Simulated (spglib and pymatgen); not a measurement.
Simulated powder pattern, Co Kα, λ = 1.79026 Å (kinematic, ideal powder, no thermal factors, no anomalous dispersion; the 14 strongest lines at most, above 1 %, up to 2θ = 90°):

```csv
2θ (°),I/Imax (%)
27.43,25
30.78,76
34.87,33
35.97,100
36.14,50
37.37,44
39.03,22
44.37,14
46.84,25
51.03,23
51.14,19
56.65,30
61.51,16
64.12,18
```

Problem. Pick the candidate that matches the pattern.
A) Rb3NiO2, P4₂/mnm (No. 136), a = b = 6.3375 Å, c = 7.5706 Å, α = β = γ = 90.00°
B) RbHO, P2₁/m (No. 11), a = 4.1724 Å, b = 4.1562 Å, c = 5.9525 Å, α = γ = 90.00°, β = 104.16°
C) CaH2O2, P-3m1 (No. 164), a = b = 3.5793 Å, c = 4.8214 Å, α = β = 90.00°, γ = 120.00°
D) RbCaH3, Pm-3m (No. 221), a = b = c = 4.5210 Å, α = β = γ = 90.00°

Solution. B, RbHO, P2₁/m (No. 11), a = 4.1724 Å, b = 4.1562 Å, c = 5.9525 Å, α = γ = 90.00°, β = 104.16°

Other candidates: Rb3NiO2, DFT-relaxed, Materials Project mp-1103360; CaH2O2, DFT-relaxed, Materials Project mp-23879; RbCaH3, DFT-relaxed, Materials Project mp-23949.

Coordinates from mp-643043 of the Materials Project (computed, not measured). (spglib and pymatgen; tolerance 0.01 Å.)
